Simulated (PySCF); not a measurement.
(Z)-pent-2-enenitrile (C₅H₇N), SMILES CC/C=C\C#N.

Coordinates come from a B3LYP-D3(BJ)/def2-SVP optimisation. The values are those of a single conformer.

Method: TDA-M06-2X/def2-SVPD (PySCF).

Vertical excitations. 

Computed excitation energies, oscillator strengths and character:
| state | energy (eV) | λ (nm) | f | main pairs |
|---|---|---|---|---|
| S1 | 6.25 | 198 | 0.000 | HOMO−1→LUMO 62 % |
| S2 | 6.60 | 188 | 0.494 | HOMO→LUMO 84 % |
| S3 | 6.92 | 179 | 0.003 | HOMO→LUMO+1 35 %, HOMO−1→LUMO 24 %, HOMO→LUMO+5 17 %, HOMO→LUMO+2 12 % |
| S4 | 7.45 | 166 | 0.008 | HOMO−3→LUMO 58 %, HOMO−2→LUMO 12 % |
| S5 | 7.70 | 161 | 0.002 | HOMO→LUMO+1 39 %, HOMO→LUMO+3 19 %, HOMO→LUMO+5 16 %, HOMO−2→LUMO 10 % |
| S6 | 7.90 | 157 | 0.005 | HOMO−2→LUMO 60 %, HOMO−3→LUMO 16 % |
| S7 | 8.19 | 151 | 0.020 | HOMO−5→LUMO 81 % |
| S8 | 8.27 | 150 | 0.169 | HOMO−4→LUMO 45 %, HOMO→LUMO+2 20 %, HOMO−1→LUMO+5 8 % |
| S9 | 8.31 | 149 | 0.011 | HOMO→LUMO+3 64 %, HOMO→LUMO+5 20 % |
| S10 | 8.39 | 148 | 0.046 | HOMO→LUMO+2 51 %, HOMO−4→LUMO 21 %, HOMO→LUMO+4 8 % |
| T1 | 3.99 | 311 | 0 | HOMO→LUMO 94 % |
| T2 | 6.19 | 200 | 0 | HOMO−1→LUMO 79 % |
| T3 | 6.45 | 192 | 0 | HOMO−4→LUMO 31 %, HOMO−1→LUMO+5 19 %, HOMO−6→LUMO 7 % |
| T4 | 6.57 | 189 | 0 | HOMO→LUMO+5 29 %, HOMO→LUMO+1 28 %, HOMO→LUMO+2 13 %, HOMO−1→LUMO 8 % |
Triplets are in the Tamm–Dancoff approximation.
